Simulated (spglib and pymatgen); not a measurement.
Space group I-4m2 (No. 119); a = b = 7.265 Å, c = 6.382 Å, α = β = γ = 90.00°

| atom | site | symmetry | x | y | z |
|---|---|---|---|---|---|
| Y | 2a | -4m2 | 0.0000 | 0.0000 | 0.0000 |
| Gd | 2d | -4m2 | 0.5000 | 0.0000 | 0.2500 |
| V | 2c | -4m2 | 0.0000 | 0.5000 | 0.2500 |
| V | 2b | -4m2 | 0.0000 | 0.0000 | 0.5000 |
| O | 8i | .m. | 0.0000 | 0.3154 | 0.0766 |
| O | 8i | .m. | 0.1825 | 0.0000 | 0.3231 |

Q: Expand the sites to the full conventional cell.

A: 24 atoms, in fractional coordinates:

| atom | x | y | z |
|---|---|---|---|
| Y | 0.0000 | 0.0000 | 0.0000 |
| Y | 0.5000 | 0.5000 | 0.5000 |
| Gd | 0.0000 | 0.5000 | 0.7500 |
| Gd | 0.5000 | 0.0000 | 0.2500 |
| V | 0.0000 | 0.5000 | 0.2500 |
| V | 0.5000 | 0.0000 | 0.7500 |
| V | 0.0000 | 0.0000 | 0.5000 |
| V | 0.5000 | 0.5000 | 0.0000 |
| O | 0.0000 | 0.3154 | 0.0766 |
| O | 0.0000 | 0.6846 | 0.0766 |
| O | 0.1846 | 0.5000 | 0.4234 |
| O | 0.3154 | 0.0000 | 0.9234 |
| O | 0.5000 | 0.1846 | 0.5766 |
| O | 0.5000 | 0.8154 | 0.5766 |
| O | 0.6846 | 0.0000 | 0.9234 |
| O | 0.8154 | 0.5000 | 0.4234 |
| O | 0.0000 | 0.1825 | 0.6769 |
| O | 0.0000 | 0.8175 | 0.6769 |
| O | 0.1825 | 0.0000 | 0.3231 |
| O | 0.3175 | 0.5000 | 0.8231 |
| O | 0.5000 | 0.3175 | 0.1769 |
| O | 0.5000 | 0.6825 | 0.1769 |
| O | 0.6825 | 0.5000 | 0.8231 |
| O | 0.8175 | 0.0000 | 0.3231 |

The structure is the DFT-relaxed one (GGA, GGA+U or r2SCAN) of Materials Project entry mp-1224411. Analysis: spglib and pymatgen, 0.01 Å.
